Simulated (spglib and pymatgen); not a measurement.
Ba2PrSbO6 in Fm-3m

```cif
data_Ba8O24Pr4Sb4
_chemical_formula_sum 'Ba8 Pr4 Sb4 O24'
_space_group_name_H-M_alt 'Fm-3m'
_space_group_IT_number 225
_space_group_name_Hall '-F 4 2 3'
_cell_length_a 8.71233
_cell_length_b 8.71233
_cell_length_c 8.71233
_cell_angle_alpha 90.000
_cell_angle_beta 90.000
_cell_angle_gamma 90.000
loop_
_atom_site_label
_atom_site_type_symbol
_atom_site_symmetry_multiplicity
_atom_site_Wyckoff_symbol
_atom_site_fract_x
_atom_site_fract_y
_atom_site_fract_z
_atom_site_occupancy
Ba1 Ba 8 c 0.25000 0.25000 0.25000 1
Pr1 Pr 4 b 0.50000 0.50000 0.50000 1
Sb1 Sb 4 a 0.00000 0.00000 0.00000 1
O1 O 24 e 0.00000 0.00000 0.23145 1
```

Question: Decompose the zone-centre vibrations into irreducible representations and say which are IR or Raman active.

Answer: Point group m-3m, 10 atoms in the primitive cell, 30 modes. Γ = A1g + Eg + T1g + 2T2g + 5T1u + T2u. Acoustic: T1u. IR active: 4T1u. Raman active: A1g + Eg + 2T2g. Silent: T1g + T2u. (Labels as in phonopy's character tables, standard setting.)

Structure: Materials Project mp-10731, relaxed with DFT. Worked out with spglib and pymatgen to 0.01 Å.
